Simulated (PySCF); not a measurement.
# Exercise with solution: chemical shift, span and skew from a shielding tensor

BeH4OSeSi, SMILES [SiH3][O][Be][SeH]. Atoms are numbered in the order given.

```xyz
8

Be    -0.0374    -0.0398    -0.0807
Se     0.5734     0.8702     1.6304
H      1.8152     0.0776     1.6231
O     -0.4818    -0.6594    -1.2699
Si    -0.9907    -1.3859    -2.6644
H     -2.4411    -1.7232    -2.5593
H     -0.2119    -2.6391    -2.8924
H     -0.7851    -0.4655    -3.8217
```

Coordinates come from a PBE0-D3(BJ)/def2-SVP optimisation. The structure was generated by enumeration; whether it is a known compound was not checked. The values are those of a single conformer.

GIAO shieldings from PBE0/pcSseg-1 run with PySCF, non-relativistic, no solvent. The symmetric part of the tensor of Si5 has the principal values 350.4, 351.6, 469.9 ppm. The same nucleus in TMS has σ = 352.7 ppm at this level (PySCF, at its B3LYP-D3(BJ)/def2-TZVP geometry).

**Question.** Work out the isotropic shielding, the ²⁹Si shift against TMS, the span and the skew.

**Answer.** 
σ(iso) = (σ11 + σ22 + σ33)/3 = 390.6 ppm. δ = σ(ref) − σ(iso) = 352.7 − (390.6) = -37.9 ppm.
Span Ω = σ33 − σ11 = 119.5 ppm. Skew κ = 3(σ(iso) − σ22)/Ω = 0.98, an axial tensor. Tumbling in solution averages the tensor to δ; in a static solid the shielding alone would spread this spin-1/2 line over Ω.
